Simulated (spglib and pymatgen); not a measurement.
Simulated powder pattern, Fe Kα, λ = 1.93735 Å (kinematic, ideal powder, no thermal factors, no anomalous dispersion; the 14 strongest lines at most, above 1 %, up to 2θ = 90°):

| 2θ (°) | I/Imax (%) |
|---|---|
| 18.68 | 75 |
| 19.06 | 12 |
| 23.85 | 27 |
| 32.87 | 45 |
| 37.24 | 35 |
| 38.86 | 100 |
| 40.38 | 20 |
| 40.94 | 34 |
| 48.03 | 32 |
| 51.01 | 21 |
| 52.25 | 14 |
| 60.19 | 25 |
| 63.53 | 12 |
| 64.61 | 18 |

### Question
To which candidate does the pattern belong?
A) Na5AgGe2Se7, C2/c (No. 15), a = 9.9632 Å, b = 10.7622 Å, c = 15.4681 Å, α = γ = 90.00°, β = 102.39°
B) In2Ag2GeSe6, Cc (No. 9), a = 13.0083 Å, b = 7.6847 Å, c = 12.9466 Å, α = γ = 90.00°, β = 109.41°
C) K2Ag2GeSe4, Fddd, origin choice 1 (No. 70), a = 6.7142 Å, b = 14.1728 Å, c = 22.1582 Å, α = β = γ = 90.00°
D) K3AgSn3Se8, P4/nbm, origin choice 1 (No. 125), a = b = 8.3149 Å, c = 13.6820 Å, α = β = γ = 90.00°

### Answer
C, K2Ag2GeSe4, Fddd, origin choice 1 (No. 70), a = 6.7142 Å, b = 14.1728 Å, c = 22.1582 Å, α = β = γ = 90.00°

Other candidates: In2Ag2GeSe6, DFT-relaxed, Materials Project mp-505607; K3AgSn3Se8, DFT-relaxed, Materials Project mp-571594; Na5AgGe2Se7, DFT-relaxed, Materials Project mp-1210225.

Structure: Materials Project mp-1188845, relaxed with DFT. Worked out with spglib and pymatgen to 0.01 Å.
